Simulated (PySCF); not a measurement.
Gas-phase reaction: SiH2(NH2)2 → SiN + N + 6 H

Method: PySCF energies plus ideal-gas RRHO corrections (1 bar). † marks an energy on the PBE0/def2-TZVP geometry and frequencies. Open shells (unrestricted): SiN (multiplicity 2), N (multiplicity 4), H (multiplicity 2); the rest are closed-shell singlets. No R ln 2 is added for the mirror-image form of SiH2(NH2)2. SiH2(NH2)2: computed as isolated molecules; such fragments, hydroxides, amides, oligomers or adducts are transient or little studied in the gas. The harmonic model lacks anharmonicity and excited electronic states, which grow with temperature; levels with a mode under 35 cm⁻¹ are left out. Internal rotation in SiH2(NH2)2 is treated as a harmonic vibration of one conformer, which makes the entropy rough.

ΔH° and ΔS° at 298 K: BLYP/def2-TZVP† 2335 kJ, 768 J/K; M06-2X/def2-TZVP† 2406 kJ, 768 J/K; PBE/def2-TZVP† 2359 kJ, 768 J/K; PBE0/def2-QZVP† 2391 kJ, 768 J/K; PBE0/def2-SVP† 2363 kJ, 768 J/K; LDA/def2-TZVP† 2662 kJ, 768 J/K.

### Question
With the heat capacities included, give log10 K (1 bar) at 800, 1000, 1200, 1400, 1600 K from BLYP/def2-TZVP†, M06-2X/def2-TZVP†, PBE/def2-TZVP†, PBE0/def2-QZVP†, PBE0/def2-SVP†, LDA/def2-TZVP†.

### Answer
| T (K) | BLYP/def2-TZVP† | M06-2X/def2-TZVP† | PBE/def2-TZVP† | PBE0/def2-QZVP† | PBE0/def2-SVP† | LDA/def2-TZVP† |
|---|---|---|---|---|---|---|
| 800 | -111.0 | -115.7 | -112.6 | -114.7 | -112.9 | -132.4 |
| 1000 | -80.1 | -83.8 | -81.4 | -83.1 | -81.6 | -97.2 |
| 1200 | -59.5 | -62.6 | -60.6 | -62.0 | -60.7 | -73.7 |
| 1400 | -44.7 | -47.4 | -45.7 | -46.8 | -45.8 | -56.9 |
| 1600 | -33.6 | -36.0 | -34.5 | -35.5 | -34.6 | -44.3 |
